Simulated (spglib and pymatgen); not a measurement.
**YbGaPt in Pnma**

```cif
data_Ga4Pt4Yb4
_chemical_formula_sum 'Yb4 Ga4 Pt4'
_space_group_name_H-M_alt 'Pnma'
_space_group_IT_number 62
_space_group_name_Hall '-P 2ac 2n'
_cell_length_a 7.08072
_cell_length_b 4.32134
_cell_length_c 7.70945
_cell_angle_alpha 90.000
_cell_angle_beta 90.000
_cell_angle_gamma 90.000
loop_
_atom_site_label
_atom_site_type_symbol
_atom_site_symmetry_multiplicity
_atom_site_Wyckoff_symbol
_atom_site_fract_x
_atom_site_fract_y
_atom_site_fract_z
_atom_site_occupancy
Yb1 Yb 4 c 0.01681 0.75000 0.31179 1
Ga1 Ga 4 c 0.33803 0.25000 0.42466 1
Pt1 Pt 4 c 0.21240 0.25000 0.10576 1
```

### Question
Decompose the zone-centre vibrations into irreducible representations and say which are IR or Raman active.

### Answer
Point group mmm, 12 atoms in the primitive cell, 36 modes. Γ = 6Ag + 3B1g + 6B2g + 3B3g + 3Au + 6B1u + 3B2u + 6B3u. Acoustic: B1u + B2u + B3u. IR active: 5B1u + 2B2u + 5B3u. Raman active: 6Ag + 3B1g + 6B2g + 3B3g. Silent: 3Au. (Labels as in phonopy's character tables, standard setting.)

The structure is the DFT-relaxed one (GGA, GGA+U or r2SCAN) of Materials Project entry mp-864912. Analysis: spglib and pymatgen, 0.01 Å.
